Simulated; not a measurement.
**Whose spectrum is this?**

Method: LDA, independent particles, without spin-orbit coupling, line width 0.1 eV (Gaussian); metals get a typed carrier damping. The response is along the first axis of the cell.

```tsv
E (eV)	Im ε
0.00	0.00
0.25	0.00
0.50	0.00
0.75	0.00
1.00	0.00
1.25	0.00
1.50	0.02
1.75	0.61
2.00	1.07
2.25	1.63
2.50	3.46
2.75	14.83
3.00	13.06
3.25	11.63
3.50	11.12
3.75	15.62
4.00	20.43
4.25	33.63
4.50	29.52
4.75	16.97
5.00	13.01
5.25	12.12
5.50	11.36
5.75	13.44
6.00	8.93
6.25	7.23
6.50	6.16
6.75	5.10
7.00	4.26
7.25	3.63
7.50	3.16
7.75	2.79
8.00	2.48
```

Task: All candidates were run at this level. Which one is shown?
A. GaP (F-43m)
B. Ga2O3 (C2/m)
C. NbP (I4_1md)

Result: A. GaP (F-43m): least direct gap 1.61 eV, ε∞ = 11.62 along the first axis, strongest peak along the first axis at 4.36 eV. The others: NbP (I4_1md), a metal, with a Drude term, main peak of the conductivity above 1 eV at 6.15 eV; Ga2O3 (C2/m), least direct gap 2.35 eV, ε∞ = 4.21 along the first axis, strongest peak along the first axis at 9.40 eV.

Wall times in the study that this comes from, which may hold more runs than are used here (cutoff 420 eV), on shared hosts:

| run | level | formula | atoms | k-mesh | dense mesh | hardware | wall time |
| --- | --- | --- | --- | --- | --- | --- | --- |
| SCF and bands | PBE | GaP | 2 | 7×7×7 | – | 4 threads of Arm Neoverse V2 | 1.4 s |
| SCF and optical response | LDA | GaP | 2 | 7×7×7 | 10×10×10 | 4 threads of Arm Neoverse V2 | 6.7 s |
| SCF and bands | PBE | NbP | 4 | 9×9×9 | – | 4 threads of Intel Xeon 6975P-C (Granite Rapids) | 3.6 s |
| SCF and optical response | LDA | NbP | 4 | 12×12×12 | 14×14×14 | 4 threads of Intel Xeon 6975P-C (Granite Rapids) | 3.9 min |
| SCF and bands | PBE | Ga2O3 | 10 | 8×8×4 | – | 4 threads of Intel Xeon Platinum 8259CL at 2.50GHz (Skylake/Cascade Lake) | 8.5 s |
| SCF and optical response | LDA | Ga2O3 | 10 | 8×8×4 | 8×8×4 | 4 threads of Intel Xeon Platinum 8259CL at 2.50GHz (Skylake/Cascade Lake) | 1.7 min |

[Logs are printed without paths, hosts, clocks, repeated set-up lines and the standing remarks that a program may print on its own settings, such as how far it seeks lower states.]
